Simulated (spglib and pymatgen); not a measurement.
# CsTmCoS₃: one structure

An unreduced description of a crystal follows.

```xyz
12
Lattice="1.9733 7.7341 10.3736 1.9733 -7.7341 0.0000 3.9466 0.0000 0.0000" Properties=species:S:1:pos:R:3 pbc="T T T"
Co     3.4378     1.4549     8.0655
Co     5.4111    -5.1547     2.8787
Cs     3.4378     5.6980     8.0655
Cs     3.4378    -1.6637     2.8787
S      1.4645    -3.9892     0.9295
S      5.4111    -3.9892     4.8279
S      7.3843     0.2893    10.0147
S      1.4645     1.2705     2.8787
S      3.4378     0.2893     6.1163
S      5.4111     2.7638     8.0655
Tm     3.4378    -5.7170     0.2853
Tm     5.4111     2.0171     5.4721
```

Reduce this cell to its standard setting and name the space group.

Orthorhombic, point group mmm, Pearson symbol oS24; the primitive cell holds 12 atoms. Sites, in one of the equivalent choices of origin:

Space group Cmcm (No. 63); a = 3.9466 Å, b = 15.4683 Å, c = 10.3736 Å, α = 90.00°, β = 90.00°, γ = 90.00°

```
atom  site  symmetry       x       y       z
----  ----  --------  ------  ------  ------
Cs      4c       m2m  0.0000  0.7380  0.2500
Tm      4a     2/m..  0.0000  0.0000  0.0000
Co      4c       m2m  0.0000  0.4637  0.2500
S       8f       m..  0.0000  0.3883  0.0621
S       4c       m2m  0.0000  0.0483  0.2500
```

Coordinates from mp-561722 of the Materials Project (computed, not measured). Analysis: spglib and pymatgen, 0.01 Å.
